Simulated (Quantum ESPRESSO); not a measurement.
Quadrupole interaction in Sr(AsO$_{3}$)$_{2}$

```yaml
crystal:
  lattice:
    - [4.87850, 0.00000, 0.00000]
    - [-2.43925, 4.22490, 0.00000]
    - [0.00000, 0.00000, 5.45107]
  atoms:
    - { symbol: Sr, position: [0.00000, 0.00000, 0.00000] }
    - { symbol: As, position: [0.33333, 0.66667, 0.50000] }
    - { symbol: As, position: [0.66667, 0.33333, 0.50000] }
    - { symbol: O, position: [0.00000, 0.61645, 0.69060] }
    - { symbol: O, position: [0.00000, 0.38355, 0.30940] }
    - { symbol: O, position: [0.38355, 0.38355, 0.69060] }
    - { symbol: O, position: [0.61645, 0.61645, 0.30940] }
    - { symbol: O, position: [0.61645, 0.00000, 0.69060] }
    - { symbol: O, position: [0.38355, 0.00000, 0.30940] }
```
The cell comes from the Materials Project (a computed structure). It is Sr(AsO3)2 in P-31m; whether this form has been observed was not checked. Stability against distortions was not tested. Forces on the atoms reach 0.48 eV/Å at this level.

Convention: |Vzz| is the largest principal value, η_Q = (Vxx − Vyy)/Vzz, |C_Q| = |eQVzz/h|. Cores are frozen. Against all-electron runs on small test molecules, this scheme's |Vzz| missed by −8 % on As, −2 to +6 % on O. Sr had no test against all-electron runs. Where η passes 0.9 the sign of Vzz means little. The structure is static (0 K, no zero-point motion).

Quadrupole moments taken as inputs (sizes, barn, from the tables of PySCF and pymatgen): ⁸⁷Sr 0.305, ⁷⁵As 0.314, ¹⁷O 0.0256.

Task: What do the calculations give at each independent site (field gradients by a PBE PAW density (pw.x of a modified build of Quantum ESPRESSO, JTH datasets) with the all-electron reconstruction of Petrilli and co-workers, 22.5 Ha, k-mesh 5×5×4 through Γ)?

Result: 
| site | site symmetry | Vzz (10²¹ V/m²) | η_Q | ∣C_Q∣ (MHz) |
|---|---|---|---|---|
| Sr (atom 1) | -3m | -7.63 | 0.00 | 56.3 (⁸⁷Sr) |
| As (atoms 2, 3) | 32 | 1.08 | 0.00 | 8.21 (⁷⁵As) |
| O (atoms 4, 5, 6, 7, 8, 9) | m | -10.90 | 0.94 | 6.74 (¹⁷O) |
